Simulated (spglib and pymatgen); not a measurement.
## Ga(SiNi$_{3}$)$_{2}$: a form to analyse

Space group Pm (No. 6); a = 4.942 Å, b = 3.712 Å, c = 21.364 Å, α = γ = 90.00°, β = 90.52°

| atom | site | symmetry | x | y | z |
|---|---|---|---|---|---|
| Ga | 1a | m | 0.3016 | 0.0000 | 0.2964 |
| Ga | 1a | m | 0.2954 | 0.0000 | 0.6297 |
| Ga | 1a | m | 0.2952 | 0.0000 | 0.9621 |
| Ga | 1a | m | 0.8014 | 0.0000 | 0.2041 |
| Si | 1a | m | 0.7922 | 0.0000 | 0.5392 |
| Si | 1a | m | 0.7928 | 0.0000 | 0.8711 |
| Si | 1b | m | 0.6946 | 0.5000 | 0.0349 |
| Si | 1b | m | 0.6960 | 0.5000 | 0.3708 |
| Si | 1b | m | 0.6953 | 0.5000 | 0.7032 |
| Si | 1b | m | 0.1949 | 0.5000 | 0.1303 |
| Si | 1b | m | 0.2105 | 0.5000 | 0.4636 |
| Si | 1b | m | 0.2101 | 0.5000 | 0.7958 |
| Ni | 1a | m | 0.4536 | 0.0000 | 0.0705 |
| Ni | 1a | m | 0.4566 | 0.0000 | 0.4059 |
| Ni | 1a | m | 0.4568 | 0.0000 | 0.7381 |
| Ni | 1a | m | 0.9536 | 0.0000 | 0.0938 |
| Ni | 1a | m | 0.9551 | 0.0000 | 0.4336 |
| Ni | 1a | m | 0.9550 | 0.0000 | 0.7647 |
| Ni | 1b | m | 0.5658 | 0.5000 | 0.2620 |
| Ni | 1b | m | 0.5591 | 0.5000 | 0.5947 |
| Ni | 1b | m | 0.5581 | 0.5000 | 0.9264 |
| Ni | 1b | m | 0.0650 | 0.5000 | 0.2383 |
| Ni | 1b | m | 0.0489 | 0.5000 | 0.5679 |
| Ni | 1b | m | 0.0489 | 0.5000 | 0.8999 |
| Ni | 1a | m | 0.3271 | 0.0000 | 0.1840 |
| Ni | 1a | m | 0.3350 | 0.0000 | 0.5193 |
| Ni | 1a | m | 0.3347 | 0.0000 | 0.8512 |
| Ni | 1a | m | 0.8274 | 0.0000 | 0.3172 |
| Ni | 1a | m | 0.8221 | 0.0000 | 0.6477 |
| Ni | 1a | m | 0.8217 | 0.0000 | 0.9792 |
| Ni | 1b | m | 0.6597 | 0.5000 | 0.1416 |
| Ni | 1b | m | 0.6724 | 0.5000 | 0.4795 |
| Ni | 1b | m | 0.6731 | 0.5000 | 0.8114 |
| Ni | 1b | m | 0.1572 | 0.5000 | 0.0230 |
| Ni | 1b | m | 0.1573 | 0.5000 | 0.3584 |
| Ni | 1b | m | 0.1556 | 0.5000 | 0.6904 |

Task: Compute the powder pattern for Mo Kα radiation (λ = 0.71073 Å).

Result: Simulated powder pattern, Mo Kα, λ = 0.71073 Å (kinematic, ideal powder, no thermal factors, no anomalous dispersion; the 30 strongest lines at most, above 1 %, up to 2θ = 45°):

| 2θ (°) | d (Å) | I/Imax (%) | hkl |
|---|---|---|---|
| 17.89 | 2.286 | 14 | (-1 1 6) |
| 17.98 | 2.274 | 12 | (116) |
| 19.05 | 2.147 | 8.7 | (-1 0 9)+(-2 0 5) |
| 19.19 | 2.132 | 13 | (109) |
| 19.90 | 2.057 | 75 | (210) |
| 20.08 | 2.039 | 12 | (-2 0 6) |
| 20.25 | 2.021 | 17 | (206) |
| 20.47 | 2.000 | 100 | (019) |
| 20.68 | 1.980 | 36 | (-2 1 3)+(118) |
| 20.76 | 1.972 | 32 | (213) |
| 22.05 | 1.859 | 14 | (-1 1 9)+(-2 1 5) |
| 22.08 | 1.856 | 58 | (020) |
| 22.16 | 1.849 | 10 | (119)+(021) |
| 23.85 | 1.720 | 18 | (-2 0 9) |
| 24.07 | 1.704 | 13 | (209) |
| 29.41 | 1.400 | 7.1 | (129) |
| 30.01 | 1.372 | 6.9 | (-2 2 6) |
| 30.13 | 1.367 | 9.5 | (226) |
| 32.73 | 1.261 | 12 | (-2 2 9) |
| 32.89 | 1.255 | 9.4 | (229) |
| 33.89 | 1.219 | 5.5 | (-4 0 3)+(033) |
| 34.00 | 1.215 | 6.6 | (403)+(-3 2 3) |
| 36.16 | 1.145 | 5.9 | (3 1 12)+(-3 2 7) |
| 37.13 | 1.116 | 7.1 | (-4 1 6)+(2 1 16) |
| 37.32 | 1.111 | 6.3 | (416) |
| 37.47 | 1.106 | 9.3 | (230) |
| 37.70 | 1.100 | 6.9 | (1 1 18)+(-4 0 9) |
| 37.80 | 1.097 | 13 | (039) |
| 40.82 | 1.019 | 5.4 | (-4 2 3) |
| 40.91 | 1.017 | 5.3 | (423)+(1 2 17) |

Structure: Materials Project mp-1225418, relaxed with DFT. Analysis: spglib and pymatgen, 0.01 Å.
